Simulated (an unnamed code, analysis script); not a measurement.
**Ba2CoWO6: magnetic anisotropy by several levels**

Aim: the energy of Ba2CoWO6 against the direction of its moments, and how it hangs on mesh and method.

Method: PBE with U = 3.5 eV on Co d, PAW set soft_2, in the unnamed code.

Most raw output is cut from this account.

## (1) Set-up

It takes space group Immm (No. 71, orthorhombic). Conventional cell: a = 5.824 Å, b = 5.833 Å, c = 8.221 Å, α = 90.00°, β = 90.00°, γ = 90.00°. Ba has 12 O at 2.91 to 2.92 Å nearest. Nearest to Co lie 6 O at 2.15 to 2.16 Å. Nearest to W lie 6 O at 1.96 Å. O has 1 W at 1.96 Å and 1 Co at 2.15 Å and 4 Ba at 2.91 to 2.92 Å nearest. Nearest to O lie 1 W at 1.96 Å and 1 Co at 2.16 Å and 4 Ba at 2.91 Å. Farther neighbours and most contacts between anions are not listed.

As a file:

```cif
data_structure
_symmetry_space_group_name_H-M 'P 1'
_symmetry_Int_Tables_number 1
_cell_length_a 5.8207
_cell_length_b 5.8207
_cell_length_c 5.8207
_cell_angle_alpha 119.963
_cell_angle_beta 119.862
_cell_angle_gamma 90.151
_cell_volume 139.63
loop_
_atom_site_label
_atom_site_type_symbol
_atom_site_fract_x
_atom_site_fract_y
_atom_site_fract_z
_atom_site_occupancy
Ba1 Ba 0.75051 0.75051 0.00000 1
Ba2 Ba 0.24949 0.24949 0.00000 1
Co3 Co 0.00000 0.50000 0.50000 1
W4 W 0.50000 0.00000 0.50000 1
O5 O 0.26112 0.76112 0.50000 1
O6 O 0.73797 0.23798 0.97595 1
O7 O 0.26203 0.23798 0.50001 1
O8 O 0.73797 0.76202 0.49999 1
O9 O 0.26203 0.76202 0.02405 1
O10 O 0.73888 0.23888 0.50000 1
```

The cell comes from the Materials Project, a database of computed structures, and the real compound, where it exists, may take another one.

## (2) The collinear state

A collinear run comes first: it shows whether moments survive, and how large they are.

The input, input.yaml:

```yaml
crystal:
  lattice:
    - [-2.9119557549, 2.9163781909, 4.1103831937]
    - [2.9119557549, -2.9163781909, 4.1103831937]
    - [2.9119557549, 2.9163781909, -4.1103831937]
  atoms:
    - { symbol: Ba, position: [0.7505065, 0.7505065, 0.0] }
    - { symbol: Ba, position: [0.2494935, 0.2494935, 0.0] }
    - { symbol: Co, position: [0.0, 0.5, 0.5], spin: 3.0 }
    - { symbol: W, position: [0.5, 0.0, 0.5] }
    - { symbol: O, position: [0.26112175, 0.76112175, 0.5] }
    - { symbol: O, position: [0.7379745, 0.23798, 0.9759545] }
    - { symbol: O, position: [0.2620255, 0.23798, 0.5000055] }
    - { symbol: O, position: [0.7379745, 0.76202, 0.4999945] }
    - { symbol: O, position: [0.2620255, 0.76202, 0.0240455] }
    - { symbol: O, position: [0.73887825, 0.23887825, 0.5] }
magnetization:
  spin_polarized: true
kpoints:
  mp_grid: { grid: [4, 4, 4] }
hamiltonian:
  xc: pbe
  hubbard: { sites: [{ species: Co, l: d, u_eff: 3.5 }] }
scf:
  occupations: { method: fermi_dirac, width: 0.05 }
  max_iter: 120
  convergence: { dr2_threshold: 1.0e-08 }
output:
  write_density: true
  write_potential: true
  elf: true
  volumetric_format: npy
```

Command:

```sh
dft run input.yaml --threads 2 --pin off --max-ram 4096MiB --backend cpu --events-out ev --progress --plain --runs-dir out
```

It took 4 min on 2 threads of Arm Neoverse V1, shared host; peak memory 1.7 GiB.

Spin moment in the atom's sphere by atom:

| atom | spin moment in the atom's sphere (μB) |
| --- | --- |
| Ba1 | 0.00 |
| Ba2 | 0.00 |
| Co3 | 2.62 |
| W4 | 0.02 |
| O5 | 0.03 |
| O6 | 0.03 |
| O7 | 0.03 |
| O8 | 0.03 |
| O9 | 0.03 |
| O10 | 0.03 |

Tables count atoms from 1; parts of the log count from 0.

The run ends ferromagnetic, with a net moment of 3 μB a cell. With one Co atom carrying the moment, parallel order of its images is forced by the cell, not found.

Spin density in the ac plane of the conventional cell at fractional y = 0.000, with atoms of Ba and Co and W and O within 0.2 Å of it.

Ten even steps from '_' (0.00 × 1e0 e/Å³) to '@' (7.40 × 1e0 e/Å³), each cell a mean:
```
______________--**..____________
________________________________
________________________________
________________________________
________________________________
________________________________
________________________________
________________________________
________________________________
________________________________
________________________________
________________________________
________________________________
________________________________
________________________________
________________________________
________________________________
________________________________
________________________________
________________________________
______________..::______________
______________++@@..____________
```
Columns run along a (5.8 Å), rows up along c (8.2 Å), edges of the conventional cell, whose origin can differ from the input's. Atoms in or near the plane, at fractional coordinates: Ba at (0.00, 0.75), Ba at (0.00, 0.25), Co at (0.50, 0.00), W at (0.50, 0.50), O at (0.50, 0.26), O at (0.50, 0.74).

Valence density in the ac plane of the conventional cell at fractional y = 0.000, with atoms of Ba and Co and W and O within 0.2 Å of it. It is the smooth field of the valence electrons, not physical close to the nuclei.

Values in e/Å³, 22 rows by 16 columns, each cell a mean:
```
 0  0  0  0  0  0  3 17 25  7  1  0  0  0  0  0
 0  0  0  0  0  0  1  2  3  1  0  0  0  0  0  0
 1  0  0  0  0  0  0  0  0  0  0  0  0  0  0  1
 1  1  1  0  0  0  0  1  1  1  0  0  0  0  1  1
 1  1  1  0  0  0  1  3  4  2  1  0  0  1  1  1
 0  1  1  0  0  0  2  6  7  3  1  0  0  1  1  1
 1  1  1  0  0  0  1  4  5  2  1  0  0  1  1  1
 1  1  0  0  0  0  1  1  1  1  0  0  0  0  1  1
 0  0  0  0  0  0  1  1  2  1  0  0  0  0  0  0
 0  0  0  0  0  0  2  4  4  3  1  0  0  0  0  0
 0  0  0  0  0  1  3  5  4  4  1  0  0  0  0  0
 0  0  0  0  0  1  3  5  5  4  1  0  0  0  0  0
 0  0  0  0  0  0  1  3  3  2  1  0  0  0  0  0
 1  0  0  0  0  0  0  1  1  1  0  0  0  0  0  1
 1  1  1  0  0  0  1  2  2  1  0  0  0  0  1  1
 1  1  1  0  0  0  2  5  6  3  1  0  0  1  1  1
 0  1  1  0  0  0  2  5  6  3  1  0  0  1  1  1
 1  1  1  0  0  0  1  2  3  1  0  0  0  1  1  1
 1  1  0  0  0  0  0  0  1  0  0  0  0  0  1  1
 0  0  0  0  0  0  0  1  1  1  0  0  0  0  0  0
 0  0  0  0  0  0  1  7  9  3  1  0  0  0  0  0
 0  0  0  0  0  0  4 25 39 10  1  0  0  0  0  0
```
Columns run along a (5.8 Å), rows up along c (8.2 Å), edges of the conventional cell, whose origin can differ from the input's. Atoms in or near the plane, at fractional coordinates: Ba at (0.00, 0.75), Ba at (0.00, 0.25), Co at (0.50, 0.00), W at (0.50, 0.50), O at (0.50, 0.26), O at (0.50, 0.74).

ELF in the ac plane of the conventional cell at fractional y = 0.000, with atoms of Ba and Co and W and O within 0.2 Å of it. It is the smooth field of the valence electrons, not physical close to the nuclei.

Ten even steps from '_' (0.01) to '@' (0.93), each cell a mean:
```
__________..--%%@@++::__________
--::______..::------..______..--
%%##==______..........____::**%%
##%%%%--__::++**##**--__..**%%%%
..**@@++__==%%%%##%%**..::%%%%--
__==%%++..++%%**==%%##::::%%##..
==##%%==__==%%####%%**....##%%++
@@%%**..__::==****++--..__==%%@@
**==..____..::--==--..______--**
..______....==******::..______..
________..::**==::**==....______
________..::**++==**--....______
--..______..--++**==..______..::
%%##--____..::--==--..____..++##
%%%%##::__--**######++....++%%%%
..**@@++..++%%**++%%##::::%%%%--
__==@@++..++%%##++%%##::::%%##..
==##%%==__--##%%%%%%++..::##%%++
@@%%**::__..::====--::____==%%@@
**++::______..........____..--**
..________..--++**==..________..
__________..==@@@@**..__________
```
Columns run along a (5.8 Å), rows up along c (8.2 Å), edges of the conventional cell, whose origin can differ from the input's. Atoms in or near the plane, at fractional coordinates: Ba at (0.00, 0.75), Ba at (0.00, 0.25), Co at (0.50, 0.00), W at (0.50, 0.50), O at (0.50, 0.26), O at (0.50, 0.74).

## (3) Moments along [001], mesh 2×2×2

Spin–orbit coupling ties the moments to the lattice. One self-consistent run is made for each direction, alike in all else, and the energies are subtracted.

input.yaml, as its differences from that of step 2:

```diff
@@ -8,3 +8,3 @@
     - { symbol: Ba, position: [0.2494935, 0.2494935, 0.0] }
-    - { symbol: Co, position: [0.0, 0.5, 0.5], spin: 3.0 }
+    - { symbol: Co, position: [0.0, 0.5, 0.5], spin: 2.62, spin_axis: [0.0, 0.0, 1.0] }
     - { symbol: W, position: [0.5, 0.0, 0.5] }
@@ -16,6 +16,4 @@
     - { symbol: O, position: [0.73887825, 0.23887825, 0.5] }
-magnetization:
-  spin_polarized: true
 kpoints:
-  mp_grid: { grid: [4, 4, 4] }
+  mp_grid: { grid: [2, 2, 2] }
 hamiltonian:
@@ -27,6 +25,8 @@
   convergence: { dr2_threshold: 1.0e-08 }
+basis:
+  ecutwfc: 420.0
+magnetization:
+  noncollinear: true
+  spin_orbit: true
 output:
-  write_density: true
-  write_potential: true
-  elf: true
-  volumetric_format: npy
+  hubbard: { sites: [{ species: Co, l: d }, { species: W, l: d }] }
```

Command:

```sh
dft run input.yaml --threads 1 --pin off --max-ram 2048MiB --backend cpu --events-out ev --progress --plain --runs-dir out
```

Run time: 2.5 min. Hardware: 1 thread; peak memory 0.95 GiB.

It ends ferromagnetic, with 2.61 μB on the largest site. The orbital moment of Co no. 3 has a size of 0.21 μB.

Orbital moment of the d or f shell by atom:

| atom | x (μB) | y (μB) | z (μB) | size |
| --- | --- | --- | --- | --- |
| Co3 | 0.000 | 0.000 | 0.213 | 0.213 |
| W4 | 0.000 | 0.000 | 0.001 | 0.001 |

## (4) Moments along [100], mesh 2×2×2

input.yaml, as its differences from that of step 3:

```diff
@@ -8,3 +8,3 @@
     - { symbol: Ba, position: [0.2494935, 0.2494935, 0.0] }
-    - { symbol: Co, position: [0.0, 0.5, 0.5], spin: 2.62, spin_axis: [0.0, 0.0, 1.0] }
+    - { symbol: Co, position: [0.0, 0.5, 0.5], spin: 2.62, spin_axis: [1.0, 0.0, 0.0] }
     - { symbol: W, position: [0.5, 0.0, 0.5] }
```

The job ended after 2 min (1 thread; peak memory 0.95 GiB).

It ends ferromagnetic, with 2.61 μB on the largest site, 1.41 meV from the first direction. The orbital moment of Co no. 3 has a size of 0.23 μB.

For the largest orbital moment of the d or f shell, step 3 gave 0.213 μB; this run, with direction [100], gives 0.226 μB (+6 %).

## (5) Moments along [010], mesh 2×2×2

input.yaml, as its differences from that of step 4:

```diff
@@ -8,3 +8,3 @@
     - { symbol: Ba, position: [0.2494935, 0.2494935, 0.0] }
-    - { symbol: Co, position: [0.0, 0.5, 0.5], spin: 2.62, spin_axis: [1.0, 0.0, 0.0] }
+    - { symbol: Co, position: [0.0, 0.5, 0.5], spin: 2.62, spin_axis: [0.0, 1.0, 0.0] }
     - { symbol: W, position: [0.5, 0.0, 0.5] }
```

Wall time 2.1 min (1 thread); peak memory 0.95 GiB.

It ends ferromagnetic, with 2.61 μB on the largest site, 2.45 meV from the first direction. The orbital moment of Co no. 3 has a size of 0.23 μB.

For the largest orbital moment of the d or f shell, step 3 gave 0.213 μB; this run, with direction [010], gives 0.227 μB (+7 %).

## (6) Moments along [001], mesh 3×3×3

The anisotropy is a small difference of large sums over k, so the mesh is changed to 3×3×3.

input.yaml, as its differences from that of step 5:

```diff
@@ -8,3 +8,3 @@
     - { symbol: Ba, position: [0.2494935, 0.2494935, 0.0] }
-    - { symbol: Co, position: [0.0, 0.5, 0.5], spin: 2.62, spin_axis: [0.0, 1.0, 0.0] }
+    - { symbol: Co, position: [0.0, 0.5, 0.5], spin: 2.62, spin_axis: [0.0, 0.0, 1.0] }
     - { symbol: W, position: [0.5, 0.0, 0.5] }
@@ -17,3 +17,3 @@
 kpoints:
-  mp_grid: { grid: [2, 2, 2] }
+  mp_grid: { grid: [3, 3, 3] }
 hamiltonian:
```

The job ended after 3.7 min (1 thread; peak memory 1 GiB).

It ends ferromagnetic, with 2.61 μB on the largest site. The orbital moment of Co no. 3 has a size of 0.21 μB.

The spin–orbit runs not shown (2) differ from those above in the direction alone.

## (7) Other settings

A test of how the program answers to a changed input.

input.yaml, as its differences from that of step 6:

```diff
@@ -17,3 +17,3 @@
 kpoints:
-  mp_grid: { grid: [3, 3, 3] }
+  mp_grid: { grid: [2, 2, 2] }
 hamiltonian:
@@ -23,3 +23,3 @@
   occupations: { method: fermi_dirac, width: 0.05 }
-  max_iter: 120
+  max_iter: 60
   convergence: { dr2_threshold: 1.0e-08 }
@@ -30,2 +30,3 @@
   spin_orbit: true
+  spin_locking: { lambda: 2.0 }
 output:
```

Command:

```sh
dft run input.yaml --threads 2 --pin off --max-ram 4096MiB --backend cpu --events-out ev --progress --plain --runs-dir out
```

It took 0.02 s on 2 threads; peak memory 0.032 GiB.

The run ended with an error.

The program's message: “Error: inconsistent input (magnetization.spin_locking): present but nothing to lock — set lock_magnetization (soft|hard), lock_spins: true, or lock_directions: true”

The change that led to it: magnetization = {"spin_locking": {"lambda": 2.0}}.

## (8) Side runs that gave no result

| changed | outcome |
| --- | --- |
| kpoints.KSPACING | refused or stopped by the program |

## (9) The ladder

Directions (Cartesian, up to a sign that does not matter): [001] = (0, 0, 1); [100] = (1, 0, 0); [010] = (0, 1, 0).

Energies by direction:

| method | basis | mesh | smearing (eV) | E [001] (meV/cell) | E [100] (meV/cell) | E [010] (meV/cell) | cost of the runs that converged (core minutes) |
| --- | --- | --- | --- | --- | --- | --- | --- |
| self-consistent | PAW | 2x2x2 | 0.05 | 0 | 1.408 | 2.455 | 6.574 |
| self-consistent | PAW | 3x3x3 | 0.05 | 0 | 1.332 | 2.365 | 9.855 |

Atoms are numbered from 1 in the order of the input (the log counts from 0); those that repeat these sizes, with either sign, are left out. Spin and orbital moments of the d and f shells:

| method | basis | mesh | direction | atom | shell spin along it (μB) | orbital moment along it (μB) |
| --- | --- | --- | --- | --- | --- | --- |
| self-consistent | PAW | 2x2x2 | [001] | Co no. 3 | 2.705 | 0.2132 |
| self-consistent | PAW | 2x2x2 | [100] | Co no. 3 | 2.708 | 0.2264 |
| self-consistent | PAW | 2x2x2 | [010] | Co no. 3 | 2.708 | 0.2273 |
| self-consistent | PAW | 3x3x3 | [001] | Co no. 3 | 2.706 | 0.214 |
| self-consistent | PAW | 3x3x3 | [100] | Co no. 3 | 2.709 | 0.227 |
| self-consistent | PAW | 3x3x3 | [010] | Co no. 3 | 2.709 | 0.2274 |

## (10) Results

| Property | Result |
| --- | --- |
| easy direction among those tried, spin–orbit part | [001] |
| hardest less easiest direction, mesh 3x3x3 | 2.37 meV a cell of 10 atoms |
| orbital moment of Co no. 3 along its axis, moments [001] | 0.214 μB |

The easy direction among those tried is [001], by 2.37 meV a cell against the hardest one tried, on the mesh 3x3x3. The meshes agree on the spin–orbit part's easy direction. E([100]) − E([001]) runs from 1.33 to 1.41 meV over the levels, while their cost spans 6.6 to 9.9 core minutes. On Co no. 3 the orbital moment's part along the typed axis, for moments [001], is parallel to the spin, 7.9 % of it. Under a U each direction can settle in its own orbital filling, and a small difference of fillings would enter these energies unseen. Magnetic dipole terms are not in these energies. Point dipoles of the size of the site spins, for a spherical sample, add under 0.002 meV. All of this holds for the ferromagnetic order, the only one run; whether the real compound orders so, or at all, is not tested, and the easy axis hangs on it.

[Logs and program files are shortened in this print: banners, set-up blocks, solver, clock and traceback lines can be left out without a mark of their own.]

[Logs are printed without paths, hosts, clocks, repeated set-up lines and the standing remarks that a program may print on its own settings, such as how far it seeks lower states.]

[Hosts, paths, dates, database ids (printed as entryN), source tags and the programs' standing remarks are cut or masked in the printed files.]
